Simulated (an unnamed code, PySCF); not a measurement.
Gas-phase reaction in SMILES: CO[SiH2]OC [dimethoxysilane] → CO[SiH2] + C[O] (the O-Si bond at the site shown breaks; other sites are not compared here)
Structures are relaxed separately at B3LYP-D3(BJ)/def2-TZVP in the unnamed code, one conformer each, not searched for the lowest. Frequencies are from the unnamed code or PySCF.

Quantity: bond dissociation energy (0 K, with B3LYP-D3(BJ) harmonic zero-point energies), in kcal/mol. Valence correlation only, unless marked. Open shells are spin-unrestricted. Spin-orbit coupling is left out. Non-relativistic unless marked X2C. Basis-set limits of correlation are two-point, X^-3; Hartree-Fock from the larger set. The bracket is a focal-point correction in the basis named.

```csv
level,program,bond dissociation energy (kcal/mol)
HF/aug-cc-pV(D+d)Z,unnamed code,81.7
B2PLYP/def2-TZVPD,unnamed code,113.0
```

Task: Predict the RI-MP2/CBS(cc-pV(T+d)Z,cc-pV(Q+d)Z)+[CCSD(T)-MP2]/cc-pV(T+d)Z result (unnamed code).

Result: 119.8 kcal/mol, so B2PLYP/def2-TZVPD differs from it by -6.8 kcal/mol.
